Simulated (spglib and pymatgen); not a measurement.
## Sr(TbSe$_{2}$)$_{2}$: a form to analyse

Space group Pnma (No. 62); a = 12.6060 Å, b = 4.1581 Å, c = 14.9966 Å, α = 90.00°, β = 90.00°, γ = 90.00°

```
atom  site  symmetry       x       y       z
----  ----  --------  ------  ------  ------
Sr      4c       .m.  0.2415  0.2500  0.3357
Tb      4c       .m.  0.0651  0.2500  0.1105
Tb      4c       .m.  0.0820  0.2500  0.5987
Se      4c       .m.  0.2065  0.7500  0.1740
Se      4c       .m.  0.1309  0.7500  0.4707
Se      4c       .m.  0.4748  0.2500  0.2156
Se      4c       .m.  0.0885  0.2500  0.9216
```

### Question
Which lines does a powder of this crystal give with Cu Kα radiation (λ = 1.54184 Å)?

### Answer
Simulated powder pattern, Cu Kα, λ = 1.54184 Å (kinematic, ideal powder, no thermal factors, no anomalous dispersion; the 30 strongest lines at most, above 1 %, up to 2θ = 90°):

```
2θ (°)  I/Imax (%)          hkl
------  ----------  -----------
13.74           23        (102)
14.05           45        (200)
23.73           51        (004)
24.28           90        (302)
25.49           78        (112)
25.67           40        (210)
27.91           33        (013)
28.81           73        (113)
28.95           17        (401)
30.78           46        (402)
30.83           49        (311)
32.94           47        (114)
35.24          100        (214)
35.28           21        (313)
35.75           72        (410)
36.27           31        (411)
38.76           45        (206)
42.06           22        (306)
42.82           38  (116)+(107)
43.05           21        (600)
43.36           59        (414)
43.53           75        (020)
43.69           39        (512)
44.68           56  (216)+(207)
49.75           25        (604)
50.46           26        (322)
54.25           18        (422)
59.68           25        (226)
68.21           19        (624)
76.91           15        (718)
```

Structure: Materials Project mp-1193917, relaxed with DFT. (spglib and pymatgen; tolerance 0.01 Å.)
